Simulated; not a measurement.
Input (CCSD(T)/6-31G*):

Input for the program:
```yaml
crystal:
  periodic: [false, false, false]
  atoms:
    - {symbol: Al, position_ang: [0.00000000, 0.00000000, 0.00000000]}
    - {symbol: Cl, position_ang: [-0.00000000, -0.00000000, -2.00327058]}
    - {symbol: Cl, position_ang: [0.00000000, 0.00000000, 2.00327058]}
basis:
  gaussian:
    orbitals: 6-31G*
total_charge: 1
magnetization: {spin_polarized: false}
correlation: {method: ccsd_t, electrons: outside_noble_gas}
```

Output:

```
Functional definition: HF
integrals: 0.02 GiB planned
493 factors; integrals over basis functions are off by at most 9.7e-4 eV
mean field: 0.14 GiB planned
mean field evaluation 1: about -31582.1336 eV, gradient 2.6e1 eV
mean field evaluation 2: about -31582.1970 eV, gradient 2.6e1 eV
mean field evaluation 4: about -31584.3017 eV, gradient 1.1e0 eV
mean field evaluation 8: about -31584.3262 eV, gradient 4.6e-5 eV
mean field evaluation 16: about -31584.2014 eV, gradient 1.1e0 eV
mean field -31584.32621925 eV, -1160.7025799323 hartree, gradient 1.1e-6 eV, S^2 0.000000; 0 other end points of the search recorded, 0 dependent functions left out
15 core orbitals not correlated
reference -31584.32621925 eV, -1160.7025799323 hartree; 8, 8 occupied and 34, 34 virtual orbitals, 493 factors
second order -8.06963086 eV of doubles, -0.00000000 eV of singles
coupled cluster: 0.07 GiB planned
cycle   1  -8.57990300 eV  change   -5.1e-1 eV  update   6.9e-2
cycle   2  -8.75481803 eV  change   -1.7e-1 eV  update   2.1e-2
cycle   3  -8.79915344 eV  change   -4.4e-2 eV  update   1.2e-2
cycle   4  -8.79511292 eV  change    4.0e-3 eV  update   2.7e-3
cycle   5  -8.79358761 eV  change    1.5e-3 eV  update   5.9e-4
cycle   6  -8.79345940 eV  change    1.3e-4 eV  update   1.8e-4
cycle   7  -8.79347587 eV  change   -1.6e-5 eV  update   4.0e-5
cycle   8  -8.79348157 eV  change   -5.7e-6 eV  update   1.2e-5
perturbative correction -0.24905900 eV, -0.0091527493 hartree
Total energy: -31593.36875982 eV, -1161.0348871690 hartree
```
